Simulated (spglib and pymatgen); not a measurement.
Space group Pm-3m (No. 221); a = b = c = 4.1816 Å, α = β = γ = 90.00°

```csv
atom,site,symmetry,x,y,z
Rb,1a,m-3m,0.0000,0.0000,0.0000
V,1b,m-3m,0.5000,0.5000,0.5000
F,3c,4/mm.m,0.0000,0.5000,0.5000
```

In a 2×2×2 supercell of the conventional cell, repeated periodically, the V atom at (0.5000, 0.5000, 0.5000) of the first cell is replaced by Sc; no atom relaxes.

Question: Which space group has the crystal after this change?

Answer: Cubic, point group m-3m (order 48, from 48), Pearson symbol cP40. (No energy is implied.) Sites in one of the equivalent settings:

Space group Pm-3m (No. 221); a = b = c = 8.3633 Å, α = β = γ = 90.00°

| atom | site | symmetry | x | y | z |
|---|---|---|---|---|---|
| Rb | 8g | .3m | 0.2500 | 0.2500 | 0.2500 |
| Sc | 1a | m-3m | 0.0000 | 0.0000 | 0.0000 |
| V | 3d | 4/mm.m | 0.0000 | 0.0000 | 0.5000 |
| V | 3c | 4/mm.m | 0.0000 | 0.5000 | 0.5000 |
| V | 1b | m-3m | 0.5000 | 0.5000 | 0.5000 |
| F | 6e | 4m.m | 0.0000 | 0.0000 | 0.2500 |
| F | 12h | mm2.. | 0.0000 | 0.2500 | 0.5000 |
| F | 6f | 4m.m | 0.2500 | 0.5000 | 0.5000 |

Structure: Materials Project mp-556424, relaxed with DFT. (spglib and pymatgen; tolerance 0.01 Å.)
